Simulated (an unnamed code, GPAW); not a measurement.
# 2H-MoS2 under 2H-WSSe, AA in an electric field

Aim: the dipole that a field along the normal induces in 2H-MoS2 under 2H-WSSe, AA.

Calculated with GPAW 26.7.0 and the unnamed code; unnamed-code plane waves; layer without images along its normal, relaxation of atoms and in-plane cell, with D3(BJ) dispersion, in the first sound run; inputs show where later runs differ.

Report form: the programs' logs are mostly left out.

## Step 1: The starting structure

The cell holds 6 atoms: 3 S, 1 Mo, 1 Se and 1 W. Its edges and angles: a = 3.215 Å, b = 3.215 Å, c = 23.917 Å, α = 90.0°, β = 90.0°, γ = 120.0°. Regions: layer 1: 2H-MoS2, 3 atoms (2 S and 1 Mo); layer 2: 2H-WSSe, 3 atoms (1 Se, 1 W and 1 S). Vacuum lies along c.

As a file:

```cif
data_structure
_symmetry_space_group_name_H-M 'P 1'
_symmetry_Int_Tables_number 1
_cell_length_a 3.2150
_cell_length_b 3.2150
_cell_length_c 23.9174
_cell_angle_alpha 90.000
_cell_angle_beta 90.000
_cell_angle_gamma 120.000
_cell_volume 214.10
loop_
_atom_site_label
_atom_site_type_symbol
_atom_site_fract_x
_atom_site_fract_y
_atom_site_fract_z
_atom_site_occupancy
S1 S 0.33333 0.66667 0.29267 1
Mo2 Mo 0.00000 0.00000 0.36088 1
S3 S 0.33333 0.66667 0.42908 1
Se4 Se 0.33333 0.66667 0.55661 1
W5 W 0.00000 0.00000 0.63650 1
S6 S 0.33333 0.66667 0.70733 1
```

## Step 2: Relaxation

Forces are removed first; all later runs use this geometry.

The input, input.yaml:

```yaml
crystal:
  lattice:
    - [3.215, 0.0, 0.0]
    - [-1.6075, 2.7842716732, 0.0]
    - [0.0, 0.0, 23.9174105485]
  atoms:
    - { symbol: S, position: [0.3333333333, 0.6666666667, 0.2926738238] }
    - { symbol: Mo, position: [0.0, 0.0, 0.3608793207] }
    - { symbol: S, position: [0.3333333333, 0.6666666667, 0.4290848175] }
    - { symbol: Se, position: [0.3333333333, 0.6666666667, 0.5566069836] }
    - { symbol: W, position: [0.0, 0.0, 0.6364952277] }
    - { symbol: S, position: [0.3333333333, 0.6666666667, 0.7073261762] }
  periodic: [true, true, false]
kpoints:
  mp_grid: { grid: [12, 12, 1] }
hamiltonian:
  xc: pbe
  dispersion: d3bj
scf:
  occupations: { method: fermi_dirac, width: 0.05 }
relax:
  f_tol: 0.01
  max_steps: 90
  cell: {}
```

Command:

```
$ dft run input.yaml --threads 4 --pin off --max-ram 8192MiB --backend cpu --events-out ev --progress --plain --runs-dir out
```

Run time: 30 s. Hardware: 4 threads of Intel Xeon Platinum 8559C (Emerald Rapids), shared host; peak memory 0.93 GiB; 1.9 min of CPU time.

The steps of the relaxation:

| step | energy less that of the first step (eV) | largest force component (eV/Å) | volume (Å³) |
| --- | --- | --- | --- |
| 1 | 0.0000 | 2.9380 | 390.59 |
| 2 | -0.6575 | 0.8255 | 386.89 |
| 3 | -0.6836 | 0.3189 | 384.67 |
| 4 | -0.6892 | 0.0734 | 382.80 |
| 5 | -0.6898 | 0.0145 | 383.53 |
| 6 | -0.6898 | 0.0032 | 383.49 |
| 7* | -0.6895 | 0.0031 | 383.49 |

Relaxation steps marked * repeat the geometry before them on a plane-wave basis chosen anew for their cell, so energy and pressure can jump there.

Forces are held to the 6 operations that the run works with; a distortion that breaks them can't arise in this run.

| cell as run | before | after | change |
| --- | --- | --- | --- |
| a (Å) | 3.215 | 3.186 | -0.9 % |
| b (Å) | 3.215 | 3.186 | -0.9 % |

The atoms that moved most (Å, along periodic axes as changes of fractional coordinates times the final cell, across vacuum about the mean position):

| atom | dx | dy | dz | length |
| --- | --- | --- | --- | --- |
| Se4 | 0.000 | 0.000 | 0.313 | 0.313 |
| S3 | 0.000 | 0.000 | -0.222 | 0.222 |
| Mo2 | 0.000 | 0.000 | -0.146 | 0.146 |
| W5 | 0.000 | 0.000 | 0.133 | 0.133 |
| S1 | 0.000 | 0.000 | -0.072 | 0.072 |
| S6 | 0.000 | 0.000 | -0.006 | 0.006 |

The relaxed structure:

```xyz
6
Lattice="3.1856 0.0000 0.0000 -1.5928 2.7588 0.0000 0.0000 0.0000 43.6348" Properties=species:S:1:pos:R:3
S     0.0000    1.8392    6.9283
Mo    0.0000    0.0000    8.4853
S     0.0000    1.8392   10.0403
Se    0.0000    1.8392   13.6252
W     0.0000    0.0000   15.3563
S     0.0000    1.8392   16.9118
```

This step gave:

* free energy: -23522.9245 eV
* gap by band count: 0.7474 eV
* symmetry operations: 6

The relaxation lowered the energy of the cell by 0.690 eV.

## Step 3: Plane waves, PBE

The work function is the vacuum plateau of the electrostatic potential less the Fermi level; a dipole layer lets the two faces have plateaus of their own.

This step: GPAW, PAW setups; slab in vacuum (GPAW 26.7.0).

The cell differs from the one that the last finished run ended in (c 43.635 → 23.983 Å).

The input, run.py:

```python
import json
import numpy as np
from ase import Atoms
from gpaw import GPAW, PW

slab = Atoms(
    ['S', 'Mo', 'S', 'Se', 'W', 'S'],
    positions=[
        [-0.00000, 1.83923, 7.00000],
        [-0.00000, 0.00000, 8.55699],
        [-0.00000, 1.83923, 10.11198],
        [-0.00000, 1.83923, 13.69689],
        [-0.00000, 0.00000, 15.42803],
        [-0.00000, 1.83923, 16.98345]],
    cell=[[3.18564, -0.0, -0.0], [-1.59282, 2.75884, 0.0], [-0.0, -0.0, 23.9834]],
    pbc=[True, True, False])

slab.calc = GPAW(mode=PW(400), xc='PBE', kpts={'size': (12, 12, 1), 'gamma': True},
                 occupations={'name': 'fermi-dirac', 'width': 0.05}, nbands='140%',
                 convergence={'density': 1e-05}, maxiter=200,
                 poissonsolver={'dipolelayer': 'xy'},
                 symmetry={'tolerance': 1e-3}, txt='slab.txt')
result = {}
energy = slab.get_potential_energy()
fermi = slab.calc.get_fermi_level()
v = slab.calc.get_electrostatic_potential().mean((0, 1)) - fermi
n = slab.calc.get_pseudo_density().mean((0, 1))
L = slab.cell[2, 2]
z = np.arange(len(v)) * L / len(v)
low, high = slab.positions[:, 2].min(), slab.positions[:, 2].max()
below, above = np.interp([low - 4.8, high + 4.8], z, v)
slopes = [np.interp(x, z, np.gradient(v, z)) for x in (low - 4.8, high + 4.8)]
eps = np.array([[slab.calc.get_eigenvalues(k, s) for k in range(len(slab.calc.get_ibz_k_points()))]
                for s in range(slab.calc.get_number_of_spins())]) - fermi
top, bottom = eps[eps < 0].max(), eps[eps > 0].min()
dipole = slab.get_dipole_moment()[2]
print(f'energy {energy:.4f} eV, Fermi level {fermi:.4f} eV, dipole {dipole:.5f} e A')
print(f'potential 4.8 A off the faces, from the Fermi level: lower {below:.4f} eV, upper {above:.4f} eV')
print(f'slope of the potential there: lower {slopes[0]:.5f}, upper {slopes[1]:.5f} eV/A')
print(f'nearest levels on the mesh: {top:.4f} and {bottom:.4f} eV')
print('magnetic moment', round(slab.get_magnetic_moment(), 3))
result.update(energy=energy, fermi=fermi, dipole=dipole, below=below, above=above, slopes=slopes, edges=[top, bottom],
              z=z.tolist(), v=v.tolist(), n=n.tolist(), positions=slab.positions.tolist(),
              forces=slab.get_forces(apply_constraint=False).tolist(), moments=slab.get_magnetic_moments().tolist())
json.dump(result, open('result.json', 'w'))
```

Command:

```
$ OMP_NUM_THREADS=1 OPENBLAS_NUM_THREADS=1 python run.py
```

Numbers from this step:

- dipole along the normal: -0.03203 e·Å
- levels nearest the Fermi level on the mesh: -0.3690, 0.3660 eV from the Fermi level
- upper work function: 5.370 eV
- lower work function: 4.707 eV
- upper ionisation energy: 5.739 eV

The electrostatic potential energy of an electron (without an applied field's), less the Fermi level, planar mean by z:

z (Å), electrostatic potential energy of an electron (without an applied field's), less the Fermi level, planar mean (eV) and a bar from the least value:
```
      0.0        5.0 ##############################
      0.5        4.7 #############################
      1.0        4.7 #############################
      1.5        4.7 #############################
      2.0        4.7 #############################
      2.5        4.7 #############################
      3.0        4.7 #############################
      3.5        4.7 #############################
      4.0        4.7 #############################
      4.5        4.7 #############################
      5.0        4.6 #############################
      5.5        4.3 #############################
      6.0        2.5 ###########################
      6.5       -5.3 ###################
      7.0      -19.4 ####
      7.5       -8.4 ################
      8.0      -10.8 #############
      8.5      -23.0 
      9.0      -13.9 ##########
      9.5       -7.2 #################
     10.0      -18.4 #####
     10.5       -8.7 ###############
     11.0        1.5 ##########################
     11.5        3.9 ############################
     12.0        4.1 #############################
     12.5        3.0 ###########################
     13.0       -2.5 ######################
     13.5      -18.6 #####
     14.0      -15.5 ########
     14.5       -5.8 ##################
     15.0      -14.8 #########
     15.5      -23.3 
     16.0      -10.9 #############
     16.5       -8.4 ################
     17.0      -18.8 #####
     17.5       -4.1 ####################
     18.0        3.3 ############################
     18.5        4.9 ##############################
     19.0        5.3 ##############################
     19.5        5.3 ##############################
     20.0        5.4 ##############################
     20.5        5.4 ##############################
     21.0        5.4 ##############################
     21.5        5.4 ##############################
     22.0        5.4 ##############################
     22.5        5.4 ##############################
     23.0        5.4 ##############################
     23.5        5.4 ##############################
```

The pseudo valence density, planar mean by z:

| z (Å) | pseudo valence density, planar mean (e/Å³) |
| --- | --- |
| 3 | 1.3e-5 |
| 4 | 2.4e-4 |
| 5 | 0.00532 |
| 6 | 0.118 |
| 7 | 0.408 |
| 8 | 0.643 |
| 9 | 0.775 |
| 10 | 0.434 |
| 11 | 0.166 |
| 12 | 0.0247 |
| 13 | 0.288 |
| 14 | 0.434 |
| 15 | 0.796 |
| 16 | 0.647 |
| 17 | 0.413 |
| 18 | 0.113 |
| 19 | 0.00498 |
| 20 | 2.3e-4 |
| 21 | 1.2e-5 |

Force by atom:

| atom | x (eV/Å) | y (eV/Å) | z (eV/Å) | size |
| --- | --- | --- | --- | --- |
| S1 | 0.000 | 0.000 | -0.117 | 0.117 |
| Mo2 | 0.000 | 0.000 | -0.057 | 0.057 |
| S3 | 0.000 | 0.000 | 0.010 | 0.010 |
| Se4 | 0.000 | 0.000 | -0.013 | 0.013 |
| W5 | 0.000 | 0.000 | 0.044 | 0.044 |
| S6 | 0.000 | 0.000 | 0.133 | 0.133 |

The layer is gapped, so the Fermi level lies somewhere inside the gap, set by smearing and numerics, and these work functions are no property of the material; the band edges below the vacuum level are. The potential is flat to 1.5e-4 eV/Å where it is read, so the vacuum is wide enough. The geometry is the other program's minimum (found with a dispersion term); here the largest force on a free atom is 0.13 eV/Å.

## Step 4: Field on

A uniform field along the normal polarises the slab; the atoms stay fixed, so this is the electronic response alone.

run.py, as its differences from that of step 3:

```diff
@@ -4,2 +4,3 @@
 from gpaw import GPAW, PW
+from gpaw.external import ConstantElectricField
 
@@ -21,2 +22,3 @@
                  poissonsolver={'dipolelayer': 'xy'},
+                 external=ConstantElectricField(-0.2, [0, 0, 1]),
                  symmetry={'tolerance': 1e-3}, txt='slab.txt')
```

This step gave:

- dipole along the normal: -0.1350 e·Å
- levels nearest the Fermi level on the mesh: -0.5054, 0.5021 eV from the Fermi level
- potential below the slab, the applied field's own ramp left out: 3.649 eV from the Fermi level
- potential above the slab, the applied field's own ramp left out: 6.428 eV from the Fermi level

The electrostatic potential energy of an electron (without an applied field's), less the Fermi level, planar mean oscillates, so the rows of the table below give means over windows of 1 Å about each position, cut where the curve ends. Its maxima inside the range that stand out by 2 % of the span (Å: eV): 7.7: -7.55, 9.4: -7.25, 11.9: 4.13, 14.5: -5.36, 16.3: -6.08, 23.4: 6.43. Its minima: 7.0: -20.3, 8.6: -24.0, 10.1: -19.9, 13.7: -22.5, 15.4: -23.2, 17.0: -18.0.

Electrostatic potential energy of an electron (without an applied field's), less the Fermi level, planar mean against z; means over each step:

| z (Å) | electrostatic potential energy of an electron (without an applied field's), less the Fermi level, planar mean (eV) |
| --- | --- |
| 0 | 4.17 |
| 1 | 3.65 |
| 2 | 3.65 |
| 3 | 3.65 |
| 4 | 3.64 |
| 5 | 3.52 |
| 6 | 0.518 |
| 7 | -14.8 |
| 8 | -13.4 |
| 9 | -15.0 |
| 10 | -14.3 |
| 11 | 0.0967 |
| 12 | 3.87 |
| 13 | -4.33 |
| 14 | -14.4 |
| 15 | -14.4 |
| 16 | -12.1 |
| 17 | -12.4 |
| 18 | 3.33 |
| 19 | 6.28 |
| 20 | 6.42 |
| 21 | 6.43 |
| 22 | 6.43 |
| 23 | 6.43 |

Force by atom:

| atom | x (eV/Å) | y (eV/Å) | z (eV/Å) | size |
| --- | --- | --- | --- | --- |
| S1 | 0.000 | 0.000 | -0.125 | 0.125 |
| Mo2 | 0.000 | 0.000 | -0.042 | 0.042 |
| S3 | 0.000 | 0.000 | 0.002 | 0.002 |
| Se4 | 0.000 | 0.000 | -0.022 | 0.022 |
| W5 | 0.000 | 0.000 | 0.057 | 0.057 |
| S6 | 0.000 | 0.000 | 0.130 | 0.130 |

The dipole is now -0.135 e Å, against -0.032 in the run without a field.

## Step 5: Field on

run.py, as its differences from that of step 4:

```diff
@@ -22,3 +22,3 @@
                  poissonsolver={'dipolelayer': 'xy'},
-                 external=ConstantElectricField(-0.2, [0, 0, 1]),
+                 external=ConstantElectricField(-0.1, [0, 0, 1]),
                  symmetry={'tolerance': 1e-3}, txt='slab.txt')
```

This step gave:

```yaml
dipole_along_the_normal: -0.08363 e·Å
levels_nearest_the_fermi_level_on_the_mesh: -0.4367, 0.4336 eV from the Fermi level
potential_below_the_slab_the_applied_field_s_own_ramp_left_out: 4.177 eV from the Fermi level
potential_above_the_slab_the_applied_field_s_own_ramp_left_out: 5.899 eV from the Fermi level
```

The electrostatic potential energy of an electron (without an applied field's), less the Fermi level, planar mean oscillates, so the rows of the table below give means over windows of 1 Å about each position, cut where the curve ends. Its maxima inside the range that stand out by 2 % of the span (Å: eV): 7.7: -7.19, 9.4: -7.06, 11.9: 4.14, 14.5: -5.54, 16.3: -6.43. Its minima: 7.0: -19.9, 8.6: -23.7, 10.1: -19.7, 13.7: -22.6, 15.4: -23.5, 17.0: -18.4.

Table of electrostatic potential energy of an electron (without an applied field's), less the Fermi level, planar mean by z; means over each step:

| z (Å) | electrostatic potential energy of an electron (without an applied field's), less the Fermi level, planar mean (eV) |
| --- | --- |
| 0 | 4.50 |
| 1 | 4.18 |
| 2 | 4.18 |
| 3 | 4.18 |
| 4 | 4.17 |
| 5 | 4.04 |
| 6 | 1.01 |
| 7 | -14.4 |
| 8 | -13.1 |
| 9 | -14.8 |
| 10 | -14.2 |
| 11 | 0.153 |
| 12 | 3.88 |
| 13 | -4.38 |
| 14 | -14.5 |
| 15 | -14.6 |
| 16 | -12.5 |
| 17 | -12.8 |
| 18 | 2.83 |
| 19 | 5.76 |
| 20 | 5.89 |
| 21 | 5.90 |
| 22 | 5.90 |
| 23 | 5.90 |

Force by atom:

| atom | x (eV/Å) | y (eV/Å) | z (eV/Å) | size |
| --- | --- | --- | --- | --- |
| S1 | 0.000 | 0.000 | -0.121 | 0.121 |
| Mo2 | 0.000 | 0.000 | -0.049 | 0.049 |
| S3 | 0.000 | 0.000 | 0.005 | 0.005 |
| Se4 | 0.000 | 0.000 | -0.017 | 0.017 |
| W5 | 0.000 | 0.000 | 0.051 | 0.051 |
| S6 | 0.000 | 0.000 | 0.130 | 0.130 |

The dipole is now -0.0836 e Å, against -0.032 in the run without a field.

## Step 6: Field on

run.py, as its differences from that of step 5:

```diff
@@ -22,3 +22,3 @@
                  poissonsolver={'dipolelayer': 'xy'},
-                 external=ConstantElectricField(-0.1, [0, 0, 1]),
+                 external=ConstantElectricField(-0.05, [0, 0, 1]),
                  symmetry={'tolerance': 1e-3}, txt='slab.txt')
```

## Step 7: Field on

run.py, as its differences from that of step 6:

```diff
@@ -22,3 +22,3 @@
                  poissonsolver={'dipolelayer': 'xy'},
-                 external=ConstantElectricField(-0.05, [0, 0, 1]),
+                 external=ConstantElectricField(0.05, [0, 0, 1]),
                  symmetry={'tolerance': 1e-3}, txt='slab.txt')
```

The electrostatic potential energy of an electron (without an applied field's), less the Fermi level, planar mean by z:

z (Å), electrostatic potential energy of an electron (without an applied field's), less the Fermi level, planar mean (eV) and a bar from the least value:
```
      0.0        5.0 ##############################
      0.5        5.0 ##############################
      1.0        5.0 ##############################
      1.5        5.0 ##############################
      2.0        5.0 ##############################
      2.5        5.0 ##############################
      3.0        5.0 ##############################
      3.5        5.0 ##############################
      4.0        5.0 ##############################
      4.5        5.0 ##############################
      5.0        4.9 ##############################
      5.5        4.5 #############################
      6.0        2.8 ############################
      6.5       -5.0 ###################
      7.0      -19.2 ####
      7.5       -8.2 ################
      8.0      -10.7 #############
      8.5      -22.9 #
      9.0      -13.8 ##########
      9.5       -7.1 #################
     10.0      -18.4 #####
     10.5       -8.7 ################
     11.0        1.5 ##########################
     11.5        3.9 #############################
     12.0        4.1 #############################
     12.5        2.9 ############################
     13.0       -2.5 ######################
     13.5      -18.7 #####
     14.0      -15.5 ########
     14.5       -5.9 ##################
     15.0      -14.9 #########
     15.5      -23.4 
     16.0      -11.0 #############
     16.5       -8.6 ################
     17.0      -19.0 #####
     17.5       -4.4 ####################
     18.0        3.0 ############################
     18.5        4.7 ##############################
     19.0        5.0 ##############################
     19.5        5.1 ##############################
     20.0        5.1 ##############################
     20.5        5.1 ##############################
     21.0        5.1 ##############################
     21.5        5.1 ##############################
     22.0        5.1 ##############################
     22.5        5.1 ##############################
     23.0        5.1 ##############################
     23.5        5.1 ##############################
```

## Step 8: Field on

run.py, as its differences from that of step 7:

```diff
@@ -22,3 +22,3 @@
                  poissonsolver={'dipolelayer': 'xy'},
-                 external=ConstantElectricField(0.05, [0, 0, 1]),
+                 external=ConstantElectricField(0.1, [0, 0, 1]),
                  symmetry={'tolerance': 1e-3}, txt='slab.txt')
```

The electrostatic potential energy of an electron (without an applied field's), less the Fermi level, planar mean oscillates, so the rows of the table below give means over windows of 1 Å about each position, cut where the curve ends. Its maxima inside the range that stand out by 2 % of the span (Å: eV): 7.7: -6.48, 9.4: -6.67, 11.8: 4.17, 14.5: -5.91, 16.3: -7.14. Its minima: 7.0: -19.0, 8.6: -23.1, 10.1: -19.5, 13.7: -22.8, 15.4: -24.0, 17.0: -19.2.

The electrostatic potential energy of an electron (without an applied field's), less the Fermi level, planar mean by z; means over each step:

| z (Å) | electrostatic potential energy of an electron (without an applied field's), less the Fermi level, planar mean (eV) |
| --- | --- |
| 0 | 5.16 |
| 1 | 5.24 |
| 2 | 5.24 |
| 3 | 5.24 |
| 4 | 5.23 |
| 5 | 5.09 |
| 6 | 2.01 |
| 7 | -13.5 |
| 8 | -12.5 |
| 9 | -14.3 |
| 10 | -13.9 |
| 11 | 0.267 |
| 12 | 3.89 |
| 13 | -4.48 |
| 14 | -14.8 |
| 15 | -15.1 |
| 16 | -13.1 |
| 17 | -13.7 |
| 18 | 1.84 |
| 19 | 4.71 |
| 20 | 4.83 |
| 21 | 4.84 |
| 22 | 4.84 |
| 23 | 4.84 |

The dipole is now 0.0194 e Å, against -0.032 in the run without a field.

(Continued in part 2 of 2.)

[Logs are printed without paths, hosts, clocks, repeated set-up lines and the standing remarks that a program may print on its own settings, such as how far it seeks lower states.]

[Hosts, paths, dates, database ids (printed as entryN), source tags and the programs' standing remarks are cut or masked in the printed files.]
